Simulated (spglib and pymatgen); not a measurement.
Space group R-3, hexagonal axes (No. 148); a = b = 9.941 Å, c = 27.381 Å, α = β = 90.00°, γ = 120.00°

| atom | site | symmetry | x | y | z |
|---|---|---|---|---|---|
| Cs | 6c | 3. | 0.0000 | 0.0000 | 0.2222 |
| Lu | 18f | 1 | 0.1722 | 0.2289 | 0.0515 |
| Lu | 3b | -3. | 0.0000 | 0.0000 | 0.5000 |
| C | 3a | -3. | 0.0000 | 0.0000 | 0.0000 |
| Cl | 18f | 1 | 0.2472 | 0.0460 | 0.3308 |
| Cl | 18f | 1 | 0.1350 | 0.4383 | 0.2219 |
| Cl | 18f | 1 | 0.2337 | 0.0568 | 0.1098 |

Task: Which lines does a powder of this crystal give with Mo Kα radiation (λ = 0.71073 Å)?

Result: Simulated powder pattern, Mo Kα, λ = 0.71073 Å (kinematic, ideal powder, no thermal factors, no anomalous dispersion; the 30 strongest lines at most, above 1 %, up to 2θ = 45°):

```json
[
 {"2θ (°)": "4.46", "d (Å)": "9.127", "I/Imax (%)": "18", "hkl": "(0003)"},
 {"2θ (°)": "4.96", "d (Å)": "8.213", "I/Imax (%)": "52", "hkl": "(1 0 -1 1)"},
 {"2θ (°)": "5.59", "d (Å)": "7.288", "I/Imax (%)": "82", "hkl": "(0 1 -1 2)"},
 {"2θ (°)": "7.61", "d (Å)": "5.358", "I/Imax (%)": "25", "hkl": "(1 0 -1 4)"},
 {"2θ (°)": "9.34", "d (Å)": "4.365", "I/Imax (%)": "61", "hkl": "(2 -1 -1 3)+(1 1 -2 3)"},
 {"2θ (°)": "9.93", "d (Å)": "4.106", "I/Imax (%)": "26", "hkl": "(2 0 -2 2)"},
 {"2θ (°)": "11.19", "d (Å)": "3.644", "I/Imax (%)": "34", "hkl": "(0 2 -2 4)"},
 {"2θ (°)": "11.45", "d (Å)": "3.561", "I/Imax (%)": "46", "hkl": "(1 0 -1 7)"},
 {"2θ (°)": "12.06", "d (Å)": "3.384", "I/Imax (%)": "13", "hkl": "(2 0 -2 5)"},
 {"2θ (°)": "12.14", "d (Å)": "3.362", "I/Imax (%)": "16", "hkl": "(1 1 -2 6)+(2 -1 -1 6)"},
 {"2θ (°)": "12.63", "d (Å)": "3.231", "I/Imax (%)": "31", "hkl": "(3 -1 -2 1)+(2 1 -3 1)"},
 {"2θ (°)": "12.89", "d (Å)": "3.166", "I/Imax (%)": "14", "hkl": "(3 -2 -1 2)+(1 2 -3 2)"},
 {"2θ (°)": "14.60", "d (Å)": "2.797", "I/Imax (%)": "100", "hkl": "(1 2 -3 5)+(3 -2 -1 5)"},
 {"2θ (°)": "14.92", "d (Å)": "2.738", "I/Imax (%)": "33", "hkl": "(3 0 -3 3)"},
 {"2θ (°)": "16.33", "d (Å)": "2.502", "I/Imax (%)": "29", "hkl": "(3 -1 -2 7)"},
 {"2θ (°)": "16.82", "d (Å)": "2.429", "I/Imax (%)": "25", "hkl": "(0 3 -3 6)+(3 0 -3 6)"},
 {"2θ (°)": "17.04", "d (Å)": "2.398", "I/Imax (%)": "20", "hkl": "(4 -2 -2 3)+(2 2 -4 3)"},
 {"2θ (°)": "17.09", "d (Å)": "2.391", "I/Imax (%)": "24", "hkl": "(0 1 -1 11)"},
 {"2θ (°)": "17.33", "d (Å)": "2.358", "I/Imax (%)": "61", "hkl": "(1 2 -3 8)+(3 -2 -1 8)"},
 {"2θ (°)": "17.38", "d (Å)": "2.352", "I/Imax (%)": "12", "hkl": "(4 -1 -3 2)+(3 1 -4 2)"},
 {"2θ (°)": "18.14", "d (Å)": "2.255", "I/Imax (%)": "18", "hkl": "(1 3 -4 4)+(4 -3 -1 4)"},
 {"2θ (°)": "18.74", "d (Å)": "2.183", "I/Imax (%)": "12", "hkl": "(2 2 -4 6)+(4 -2 -2 6)"},
 {"2θ (°)": "19.53", "d (Å)": "2.095", "I/Imax (%)": "30", "hkl": "(3 -1 -2 10)+(2 1 -3 10)"},
 {"2θ (°)": "21.81", "d (Å)": "1.879", "I/Imax (%)": "61", "hkl": "(4 1 -5 0)+(1 4 -5 0)"},
 {"2θ (°)": "23.19", "d (Å)": "1.768", "I/Imax (%)": "31", "hkl": "(3 -1 -2 13)+(2 1 -3 13)"},
 {"2θ (°)": "26.34", "d (Å)": "1.560", "I/Imax (%)": "16", "hkl": "(6 -2 -4 5)+(4 2 -6 5)"},
 {"2θ (°)": "27.37", "d (Å)": "1.502", "I/Imax (%)": "13", "hkl": "(2 4 -6 7)+(6 -4 -2 7)"},
 {"2θ (°)": "27.99", "d (Å)": "1.469", "I/Imax (%)": "14", "hkl": "(6 -2 -4 8)+(4 2 -6 8)"},
 {"2θ (°)": "34.45", "d (Å)": "1.200", "I/Imax (%)": "12", "hkl": "(5 3 -8 5)+(0 7 -7 5)"},
 {"2θ (°)": "34.99", "d (Å)": "1.182", "I/Imax (%)": "26", "hkl": "(4 1 -5 18)+(5 -4 -1 18)"}
]
```

Structure: Materials Project mp-569387, relaxed with DFT. By spglib and pymatgen, symprec 0.01 Å.
